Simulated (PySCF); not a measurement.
Gas-phase reaction: SnS + 4 H + SO2 → SnH4 + 2 SO

Method: PySCF energies plus ideal-gas RRHO corrections (1 bar). † marks an energy on the PBE0/def2-TZVP geometry and frequencies; other levels use their own. Open shells (unrestricted): H (multiplicity 2), SO (multiplicity 3); the rest are closed-shell singlets. B3LYP is the form with VWN-RPA correlation. Sn: scalar-relativistic def2 core potential, no spin-orbit coupling.

```csv
level,"ΔH°(298 K), kJ"
B3LYP/def2-TZVP†,-565
BLYP/def2-TZVP†,[?]
PBE/def2-SVP,[?]
PBE0/def2-QZVP†,[?]
PBE0/def2-SVP†,-575
r2SCAN/def2-TZVP†,-557
ωB97M-V/def2-TZVP†,-548
```

Problem. Some entries are withheld; supply them.

Solution. 
- BLYP/def2-TZVP†, ΔH°(298 K), kJ: -534
- PBE/def2-SVP, ΔH°(298 K), kJ: -536
- PBE0/def2-QZVP†, ΔH°(298 K), kJ: -534
